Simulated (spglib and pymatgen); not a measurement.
## SmPbAu in P6₃/mmc

```cif
data_Au2Pb2Sm2
_chemical_formula_sum 'Sm2 Pb2 Au2'
_space_group_name_H-M_alt 'P63/mmc'
_space_group_IT_number 194
_space_group_name_Hall '-P 6c 2c'
_cell_length_a 4.88993
_cell_length_b 4.88993
_cell_length_c 7.50912
_cell_angle_alpha 90.000
_cell_angle_beta 90.000
_cell_angle_gamma 120.000
loop_
_atom_site_label
_atom_site_type_symbol
_atom_site_symmetry_multiplicity
_atom_site_Wyckoff_symbol
_atom_site_fract_x
_atom_site_fract_y
_atom_site_fract_z
_atom_site_occupancy
Sm1 Sm 2 a 0.00000 0.00000 0.00000 1
Pb1 Pb 2 c 0.33333 0.66667 0.25000 1
Au1 Au 2 d 0.66667 0.33333 0.25000 1
```

Question: Describe the stacking of atomic layers parallel to (101) and the surface mesh of an ideal cut.

Answer: Surface mesh 4.890 Å × 8.961 Å, angle 105.8°, area 42.16 Å². The stacking repeats (up to a lateral shift) every 3.689 Å. Layers (atoms within 0.1 Å grouped), per mesh:

```json
[
 {"layer": "1", "height (Å)": "0.00", "atoms": "Pb", "gap to next (Å)": "0.31"},
 {"layer": "2", "height (Å)": "0.31", "atoms": "Sm", "gap to next (Å)": "0.31"},
 {"layer": "3", "height (Å)": "0.61", "atoms": "Pb", "gap to next (Å)": "1.23"},
 {"layer": "4", "height (Å)": "1.84", "atoms": "Au", "gap to next (Å)": "0.31"},
 {"layer": "5", "height (Å)": "2.15", "atoms": "Sm", "gap to next (Å)": "0.31"},
 {"layer": "6", "height (Å)": "2.46", "atoms": "Au", "gap to next (Å)": "1.23"}
]
```

Coordinates from mp-1019110 of the Materials Project (computed, not measured). (spglib and pymatgen; tolerance 0.01 Å.)
